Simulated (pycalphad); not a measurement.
All values are pycalphad results on the COST 507 light-alloy database (1999) (1 atm), not direct measurements. The database dates from 1999; later assessments differ in places, in temperatures and in the compounds included. Diffusion is slow at the low end, where real alloys seldom reach equilibrium.

**Cu-42.8Al (at.%): equilibrium cooling sequence**

| T (K) | phases above | phases below |
|---|---|---|
| 1196.0 | liquid | bcc + liquid |
| 1124.0 | bcc + liquid | ALCU_EPSILON + liquid |
| 1105.4 | ALCU_EPSILON + liquid | ALCU_EPSILON |
| 967.1 | ALCU_EPSILON | ALCU_EPSILON + GAMMA_D83 |
| 959.7 | ALCU_EPSILON + GAMMA_D83 | ALCU_DELTA + ALCU_EPSILON |
| 855.8 | ALCU_DELTA + ALCU_EPSILON | ALCU_DELTA + ALCU_ZETA |

Changes were sought between steps of 75 K, so a narrower field can be missed.

Database names, with the compositions (at.%) that they take in these runs: ALCU_EPSILON: Cu 57 Al 43; ALCU_DELTA: Cu 60 Al 40; ALCU_ZETA: Cu 55 Al 45.
